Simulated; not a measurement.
This concerns the energy of the reaction as written. Reaction: 4 cell B + 1/2 H2 (gas) → cell A. Negative: the products are lower in energy.

Cell A: a slab of TiN (rock salt, Fm-3m) cut along (100), 41 atoms, square cell of 6.01 Å (36.1 Å²), symmetry P4mm, 10.0 Å thick under 16 Å of vacuum, in-plane vectors held at the crystal's; planes from bottom to top: Ti4N4 × 5 | H, its two faces unlike (dipole correction applied); added, foreign or displaced atoms, above the top plane: H bound to 1 N at 1.04 Å; partly filled levels (a metallic host or states in the gap) with PBE; spin state with PBE: no moments, k-point mesh 4×4×1.
```xyz
41
Lattice="6.0062 0.0000 0.0000 0.0000 6.0062 0.0000 0.0000 0.0000 25.5158" Properties=species:S:1:pos:R:3 pbc="T T T"
Ti    -0.0054    -0.0054     8.1057
Ti    -0.0054     3.0085     8.1057
N      1.5016     1.5016     7.9525
N      1.5016     4.5047     7.9336
Ti     3.0085    -0.0054     8.1057
Ti     3.0085     3.0085     8.1057
N      4.5047     1.5016     7.9336
N      4.5047     4.5047     7.9175
N      0.0006     0.0006    10.1071
Ti     1.5016     1.5016    10.1334
N      0.0006     3.0025    10.1071
Ti     1.5016     4.5047    10.1040
N      3.0025     0.0006    10.1071
Ti     4.5047     1.5016    10.1040
N      3.0025     3.0025    10.1071
Ti     4.5047     4.5047    10.1052
Ti    -0.0043    -0.0043    12.2368
Ti    -0.0043     3.0074    12.2368
N      1.5016     1.5016    12.2388
N      1.5016     4.5047    12.2256
Ti     3.0074    -0.0043    12.2368
Ti     3.0074     3.0074    12.2368
N      4.5047     1.5016    12.2256
N      4.5047     4.5047    12.2270
N      0.0029     0.0029    14.3440
Ti     1.5016     1.5016    14.2621
N      0.0029     3.0002    14.3440
Ti     1.5016     4.5047    14.3572
N      3.0002     0.0029    14.3440
Ti     4.5047     1.5016    14.3572
N      3.0002     3.0002    14.3440
Ti     4.5047     4.5047    14.3423
Ti    -0.0380    -0.0380    16.3461
Ti    -0.0380     3.0411    16.3461
N      1.5016     1.5016    16.8727
N      1.5016     4.5047    16.5413
Ti     3.0411    -0.0380    16.3461
Ti     3.0411     3.0411    16.3461
N      4.5047     1.5016    16.5413
N      4.5047     4.5047    16.5549
H      1.5016     1.5016    17.9081
```

Cell B: a slab of TiN (rock salt, Fm-3m) cut along (100), 10 atoms, square cell of 3.00 Å (9.0 Å²), symmetry P4/mmm, 8.6 Å thick under 16 Å of vacuum, in-plane vectors held at the crystal's; planes from bottom to top: TiN × 5; all atoms within 0.5 Å of the crystal's sites, so no reconstruction; partly filled levels (a metallic host or states in the gap) with PBE; spin state with PBE: no moments, k-point mesh 10×10×1.
```yaml
crystal:
  lattice:
    - [3.00310, 0.00000, 0.00000]
    - [0.00000, 3.00310, 0.00000]
    - [0.00000, 0.00000, 24.49406]
  atoms:
    - { symbol: Ti, position: [0.00000, 0.00000, 0.33130] }
    - { symbol: N, position: [0.50000, 0.50000, 0.32399] }
    - { symbol: N, position: [0.00000, 0.00000, 0.41328] }
    - { symbol: Ti, position: [0.50000, 0.50000, 0.41310] }
    - { symbol: Ti, position: [0.00000, 0.00000, 0.50000] }
    - { symbol: N, position: [0.50000, 0.50000, 0.50000] }
    - { symbol: N, position: [0.00000, 0.00000, 0.58672] }
    - { symbol: Ti, position: [0.50000, 0.50000, 0.58690] }
    - { symbol: Ti, position: [0.00000, 0.00000, 0.66870] }
    - { symbol: N, position: [0.50000, 0.50000, 0.67601] }
```

Reference: an isolated H2 molecule (singlet) in a box of 11 × 11 × 13 Å.

Plane-wave PAW calculations with the program, its default PAW set, cutoff 420 eV, 500 eV for r2SCAN. The structures are at rest with PBE, within the held lattices; other levels are single points on them. Neutral cells; Fermi-Dirac smearing of at most 0.05 eV in the solids, energies taken to zero width. The lattices are those relaxed with PBE, so at other levels the solids can be strained, which adds to the spread. Larger cells are relaxed from a start prepared with the learned potential CHGNet, on a coarser mesh till forces fall under 0.03 eV/Å, which some starts already meet. A dispersion term (D3(BJ), or D4 for r2SCAN) was computed beside these levels and is taken off wherever the name lacks it. Nuclei at rest; no vibrational terms. No structure search was made; lower ones may exist. Values are for these cell sizes. The cells' k-point meshes differ in density, so the last digit is unsettled. Cell A has symmetry P4mm and got no random move, so less symmetric positions, which may lie lower, weren't tried.

**Question.** Predict the value from PBE.

**Answer.** 0.80 eV, for 4 cell B + 1/2 H2 (gas) → cell A.

**Question.** What do the other levels give, and how wide is the spread?

**Answer.** 
| Method | value (eV) | less PBE |
|---|---|---|
| r2SCAN | 0.92 | 0.12 |

The levels span 0.12 eV, from PBE (0.80) to r2SCAN (0.92).
